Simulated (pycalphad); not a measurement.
An equivalent pycalphad script:

```python
from pycalphad import Database, equilibrium, calculate, variables as v
import numpy as np
db = Database('COST507.tdb')
comps = ['AL', 'TI', 'VA']
phases = ['AL11TI5', 'AL2TI', 'AL3M_D022', 'ALM_D019', 'ALTI', 'BCC_A2', 'FCC_A1', 'HCP_A3', 'LIQUID']
eq = equilibrium(db, comps, phases, {v.X('TI'): 0.0226, v.T: np.arange(1850, 499, -75), v.P: 101325, v.N: 1}, output=['HM', 'SM'])
```

Computed with pycalphad from the COST 507 light-alloy database (1999), at 1 atm. These are 1990s assessments: newer ones move some temperatures and phases. Amounts are mole fractions of atoms. Kinetics are ignored, which matters at the lower temperatures.

Results at three of the temperatures:

```
T = 1775.00 K, P = 101325 Pa, N = 1 mol of atoms
G = -109528 J/mol, H = 53495 J/mol, S = 91.84 J/(mol K)  (SER reference)
chemical potentials (J/mol): Al -107784, Ti -184931
phase             fraction      x(Al)      x(Ti)
LIQUID              1.0000     0.9774     0.0226
```

```
T = 1250.00 K, P = 101325 Pa, N = 1 mol of atoms
G = -64107 J/mol, H = 35851 J/mol, S = 79.97 J/(mol K)  (SER reference)
chemical potentials (J/mol): Al -62138, Ti -149261
phase             fraction      x(Al)      x(Ti)
LIQUID              0.9613     0.9865     0.0135
AL3M_D022           0.0387     0.7500     0.2500
```

```
T = 950.00 K, P = 101325 Pa, N = 1 mol of atoms
G = -41557 J/mol, H = 25207 J/mol, S = 70.28 J/(mol K)  (SER reference)
chemical potentials (J/mol): Al -39040, Ti -150385
phase             fraction      x(Al)      x(Ti)
LIQUID              0.9126     0.9992   0.000834
AL3M_D022           0.0874     0.7500     0.2500
```

Changes of the phase set, refined by bisection:

```
T (K)         phases above        phases below
------  ------------------  ------------------
1321.7              liquid  AL3M_D022 + liquid
938.0   AL3M_D022 + liquid     AL3M_D022 + fcc
```

Database names, with the compositions (at.%) that they take in these runs: AL3M_D022: Al 75 Ti 25.
